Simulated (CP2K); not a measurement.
Troubleshooting CP2K: a failed run on a sheet of Ta2N (3 atoms in the cell). The aim is a self-consistent single point with DFT PBE, GPW, DZVP-MOLOPT-PBE-GTH basis, GTH-PBE potentials (POTENTIAL_UZH).

Cell that was meant: a = 2.8917 Å, b = 2.8917 Å, c = 16.3511 Å, α = 90.00°, β = 90.00°, γ = 120.00°.

Part of the input:

```
    &SCF
      SCF_GUESS ATOMIC
      EPS_SCF 1E-6
      MAX_SCF 5
      ADDED_MOS 6
      &DIAGONALIZATION
        ALGORITHM STANDARD
```

Output, abridged:

```
 SCF WAVEFUNCTION OPTIMIZATION

  Step     Update method      Time    Convergence         Total energy    Change
     1 NoMix/Diag. 0.20E+00      -     0.56791875      -127.7626647795 -1.28E+02
     2 Broy./Diag. 0.20E+00      -     0.26480971      -125.3444226019  2.42E+00
     3 Broy./Diag. 0.20E+00      -     0.15359687      -126.1655247289 -8.21E-01
     4 Broy./Diag. 0.20E+00      -     0.01559186      -126.3926487750 -2.27E-01
     5 Broy./Diag. 0.20E+00      -     0.01049962      -126.2044730935  1.88E-01
  Leaving inner SCF loop after reaching     5 steps.

  Overlap energy of the core charge distribution:               0.00000005981017
  Self energy of the core charge distribution:               -198.12045150802462
  Core Hamiltonian energy:                                     45.26621194544878
   [... lines left out ...]
  Fermi energy:                                                 0.03998860716372
  Total energy:                                              -126.20447309351754
   [... lines left out ...]
 * [ABORT]                                                                     *
 *  \___/     SCF run NOT converged. To continue the calculation regardless,   *
 *    |             please set the keyword IGNORE_CONVERGENCE_FAILURE.         *
 *  O/|                                                                        *
 * /| |                                                                        *
 * / \                                                            qs_scf.F:702 *
 *******************************************************************************

 ===== Routine Calling Stack =====

            4 scf_env_do_scf
            3 qs_energies
            2 qs_forces
            1 CP2K
Abort(1) on node 0 (rank 0 in comm 0): application called MPI_Abort(MPI_COMM_WORLD, 1) - process 0
```

Problem. Find the mistake and give the fix.

Solution. The fault is an iteration limit that is too low. The loop is cut before its threshold is met, so whatever is printed at the end is not self-consistent. To fix it, raise the limit, or leave it to the default. The run ended unconverged after 5 iterations.

The sound input it was made from differs as follows (other fixes are possible):
```diff
-      MAX_SCF 5
+      MAX_SCF 100
```

With that input, the run converged in 21 iterations: free energy E − TS -3435.5459 eV; Fermi level (on the code's own zero) 1.49 eV; pressure averaged over the cell with its vacuum 14.58 GPa; largest force (vector length) 2.786 eV/Å (DFT PBE, GPW, DZVP-MOLOPT-PBE-GTH basis, GTH-PBE potentials (POTENTIAL_UZH)).

On the sound input: the starting cell was generated: these elements placed on a structure prototype, without a prior relaxation; it need not be a known phase or ordering of this composition. Its atoms were displaced at random. Spin polarisation is off; with an odd number of electrons in the cell that forces a metal, and a magnetic state may lie lower. Values carry the incompleteness of an atom-centred basis. Forces in this geometry exceed 1 eV/Å.
